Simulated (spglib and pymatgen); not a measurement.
TiNbB$_{2}$ in Amm2

Space group Amm2 (No. 38); a = 3.1005 Å, b = 3.2968 Å, c = 8.6642 Å, α = 90.00°, β = 90.00°, γ = 90.00°

```json
[
 {"atom": "Ti", "site": "2a", "symmetry": "mm2", "x": "0.0000", "y": "0.0000", "z": "0.1445"},
 {"atom": "Nb", "site": "2b", "symmetry": "mm2", "x": "0.5000", "y": "0.5000", "z": "0.3536"},
 {"atom": "B", "site": "2b", "symmetry": "mm2", "x": "0.5000", "y": "0.5000", "z": "0.0584"},
 {"atom": "B", "site": "2a", "symmetry": "mm2", "x": "0.0000", "y": "0.0000", "z": "0.4435"}
]
```

In the conventional cell, repeated periodically, the Nb atom at (0.5000, 0.5000, 0.3536) of the first cell is replaced by Sc; no atom relaxes.

**Question.** What space group results, and how do the sites split?

**Answer.** Orthorhombic, point group mm2 (order 4, from 4), Pearson symbol oP8. Geometry alone; nothing is said of energy. Sites in one of the equivalent settings:

Space group Pmm2 (No. 25); a = 3.1005 Å, b = 3.2968 Å, c = 8.6642 Å, α = 90.00°, β = 90.00°, γ = 90.00°

| atom | site | symmetry | x | y | z |
|---|---|---|---|---|---|
| Ti | 1a | mm2 | 0.0000 | 0.0000 | 0.1445 |
| Sc | 1d | mm2 | 0.5000 | 0.5000 | 0.3536 |
| B | 1d | mm2 | 0.5000 | 0.5000 | 0.0584 |
| B | 1a | mm2 | 0.0000 | 0.0000 | 0.4435 |
| Ti | 1b | mm2 | 0.0000 | 0.5000 | 0.6445 |
| Nb | 1c | mm2 | 0.5000 | 0.0000 | 0.8536 |
| B | 1c | mm2 | 0.5000 | 0.0000 | 0.5584 |
| B | 1b | mm2 | 0.0000 | 0.5000 | 0.9435 |

Structure: Materials Project mp-1216709, relaxed with DFT. (spglib and pymatgen; tolerance 0.01 Å.)
